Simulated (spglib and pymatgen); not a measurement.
# Ce12InPt7 in I4/mcm

```cif
data_Ce48In4Pt28
_chemical_formula_sum 'Ce48 In4 Pt28'
_space_group_name_H-M_alt 'I4/mcm'
_space_group_IT_number 140
_space_group_name_Hall '-I 4 2c'
_cell_length_a 11.98797
_cell_length_b 11.98797
_cell_length_c 14.30205
_cell_angle_alpha 90.000
_cell_angle_beta 90.000
_cell_angle_gamma 90.000
loop_
_atom_site_label
_atom_site_type_symbol
_atom_site_symmetry_multiplicity
_atom_site_Wyckoff_symbol
_atom_site_fract_x
_atom_site_fract_y
_atom_site_fract_z
_atom_site_occupancy
Ce1 Ce 32 m 0.07049 0.20879 0.14384 1
Ce2 Ce 8 h 0.32537 0.17463 0.00000 1
Ce3 Ce 8 g 0.00000 0.50000 0.14622 1
In1 In 4 c 0.00000 0.00000 0.00000 1
Pt1 Pt 16 l 0.32576 0.17424 0.19269 1
Pt2 Pt 8 h 0.12590 0.37410 0.00000 1
Pt3 Pt 4 a 0.00000 0.00000 0.25000 1
```

How many optical modes are there at Γ, of which symmetry, and which show in IR and Raman spectra?

Point group 4/mmm, 40 atoms in the primitive cell, 120 modes. Γ = 8A1g + 7A2g + 6B1g + 8B2g + 14Eg + 5A1u + 10A2u + 8B1u + 4B2u + 18Eu. Acoustic: A2u + Eu. IR active: 9A2u + 17Eu. Raman active: 8A1g + 6B1g + 8B2g + 14Eg. Silent: 7A2g + 5A1u + 8B1u + 4B2u. (Labels as in phonopy's character tables, standard setting.)

Structure: Materials Project mp-637609, relaxed with DFT. By spglib and pymatgen, symprec 0.01 Å.
